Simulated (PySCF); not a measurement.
Gas-phase reaction: 2 H₂Se + 3 O₂ ⇌ 2 SeO₂ + 2 H₂O

Method: PySCF energies plus ideal-gas RRHO corrections (1 bar). † marks an energy on the PBE0/def2-TZVP geometry and frequencies; other levels use their own. CCSD(T) freezes the core. 6-31G* has spherical d functions here. Open shells (unrestricted): O₂ (multiplicity 3); the rest are closed-shell singlets. Se: all electrons, no relativistic terms. CCSD(T) isn't extrapolated to the basis-set limit; its ΔH°(298 K) is -495.2 kJ in def2-SVP and -711.1 kJ in def2-TZVPP. The harmonic model lacks anharmonicity and excited electronic states, which grow with temperature; levels with a mode under 35 cm⁻¹ are left out. Warning, large T1 diagnostic: SeO₂ (CCSD(T)/def2-SVP†).

```
level               ΔE electronic, kJ  ΔH°(298 K), kJ  ΔS°(298 K), J/K  ΔG°(600 K), kJ
------------------  -----------------  --------------  ---------------  --------------
CCSD(T)/def2-SVP†                -531            -495             -151            -404
HF/6-31G*                        -143            -107             -154             -15
PBE0/def2-SVP†                   -486            -451             -151            -360
PBE0/def2-TZVP                   -632            -596             -151            -505
ωB97M-V/def2-TZVP†               -675            -639             -151            -548
ωB97X-V/def2-TZVP†               -623            -587             -151            -496
```
ΔH° is lowest at ωB97M-V/def2-TZVP† and highest at HF/6-31G*. No reference value is set beside these.
